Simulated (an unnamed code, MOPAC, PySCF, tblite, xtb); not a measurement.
Potential energy surface of H2N, quartet: collinear N-H-H surface. Scanned: N-H distance and H-H distance.

GFN2-xTB, 300 K electronic temperature (tblite); UHF/def2-SVP (PySCF); FCI/cc-pVDZ = full CI/cc-pVDZ, frozen core in the unnamed code; UHF/cc-pVDZ (unnamed code); MP2/cc-pVDZ = MP2 on UHF/cc-pVDZ, frozen core (unnamed code); CCSD/cc-pVDZ = CCSD on UHF/cc-pVDZ, frozen core run with the unnamed code; CCSD(T)/cc-pVDZ = CCSD(T) on UHF/cc-pVDZ, frozen core run with the unnamed code; CASSCF(7,6)/cc-pVDZ (unnamed code); MRCISD+Q/cc-pVDZ = FIC MRCISD+Q on CASSCF(7,6)/cc-pVDZ, frozen core (unnamed code); NEVPT2/cc-pVDZ = SC NEVPT2 on CASSCF(7,6)/cc-pVDZ, frozen core (unnamed code); NEVPT4(SD)/cc-pVDZ = FIC NEVPT4(SD) on CASSCF(7,6)/cc-pVDZ, frozen core (unnamed code); CCSDT/cc-pVDZ = unnamed code with CCSDT on UHF/cc-pVDZ, frozen core; CCSDT(Q)/cc-pVDZ = CCSDT(Q) on UHF/cc-pVDZ, frozen core in the unnamed code; UKS-PBE/cc-pVDZ = unrestricted PBE/cc-pVDZ run with the unnamed code; UKS-B3LYP/cc-pVDZ = unrestricted B3LYP/cc-pVDZ in the unnamed code; PM7, unrestricted, heats of formation (MOPAC); AM1, unrestricted, heats of formation (MOPAC); GFN1-xTB (xtb); UKS-B3LYP/6-31G* = unrestricted B3LYP/6-31G*, spherical d in PySCF 2.14.0; UKS-B3LYP/3-21G = unrestricted B3LYP/3-21G run with PySCF; UMP2/6-31G* = unrestricted MP2 (frozen core)/6-31G*, spherical d run with PySCF; UHF/STO-3G = unrestricted Hartree-Fock/STO-3G run with PySCF.

Energies in mEh at chosen points (x: N-H distance (Å); y: H-H distance (Å)), relative to x = 3.02, y = 0.69:

```csv
method,"(1.54, 1.51)","(1.54, 0.86)","(2.65, 1.03)","(1.11, 0.69)","(1.03, 1.12)","(1.11, 0.86)","(1.73, 0.63)"
GFN2-xTB,18.6,-21.4,10.1,29.8,-17.3,-6.9,5.1
UHF,99.5,31.9,32.3,103.2,67.8,75.1,29.4
FCI/cc-pVDZ,89.9,22.0,24.8,87.7,57.5,58.7,26.7
UHF/cc-pVDZ,99.2,31.5,31.9,103.4,69.7,75.8,29.2
MP2/cc-pVDZ,102.1,24.4,28.6,88.7,57.3,60.6,26.6
CCSD/cc-pVDZ,92.7,22.9,24.9,89.2,59.2,60.5,27.0
CCSD(T)/cc-pVDZ,90.8,22.2,24.8,88.0,57.8,59.1,26.8
"CASSCF(7,6)/cc-pVDZ",88.1,26.4,20.5,100.9,65.5,70.5,30.4
MRCISD+Q/cc-pVDZ,90.8,22.5,25.0,88.5,58.6,59.7,27.0
NEVPT2/cc-pVDZ,85.9,21.6,23.1,87.9,55.4,58.0,27.4
NEVPT4(SD)/cc-pVDZ,90.0,22.3,24.7,88.3,58.1,59.3,27.0
CCSDT/cc-pVDZ,90.1,22.0,24.8,87.8,57.6,58.9,26.7
CCSDT(Q)/cc-pVDZ,89.9,22.0,24.8,87.7,57.5,58.8,26.7
UKS-PBE/cc-pVDZ,60.5,5.5,20.9,60.8,27.1,29.0,20.8
UKS-B3LYP/cc-pVDZ,72.3,11.5,24.4,69.1,36.7,38.6,22.2
PM7,134.6,20.1,43.5,79.3,60.3,50.5,30.1
AM1,113.7,33.4,51.0,55.0,39.1,41.8,16.2
GFN1-xTB,35.3,-11.9,21.6,26.3,-17.2,-10.2,14.4
UKS-B3LYP/6-31G*,78.6,16.3,29.9,70.8,42.1,43.4,20.5
UKS-B3LYP/3-21G,77.1,14.0,29.0,75.8,51.6,48.5,19.3
UMP2/6-31G*,101.9,30.2,32.7,93.3,60.9,66.9,26.0
UHF/STO-3G,145.9,40.2,59.6,126.0,118.7,105.0,24.1
```
